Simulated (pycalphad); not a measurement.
Source of the numbers: pycalphad with the COST 507 light-alloy database (1999); pressure 1 atm. The data set is of 1999 and partly superseded. Amounts are mole fractions of atoms.

Q: Give the equilibrium state of Al-9.775Sn-11.91Zn (wt.%) at 440 K.

A: fcc, fraction 0.956, with <0.01 Sn, 9.4 Zn wt.%; bct (Sn), fraction 0.026, with 99.62 Sn, 0.28 Zn wt.%; hcp (Zn), fraction 0.018, with 0.05 Sn, 99.79 Zn wt.%.

Q: Give the equilibrium state of Al-9.775Sn-11.91Zn (wt.%) at 540 K.

A: fcc, fraction 0.968, with 0.03 Sn, 12.2 Zn wt.%; liquid, fraction 0.032, with 89.8 Sn, 9.4 Zn wt.%.
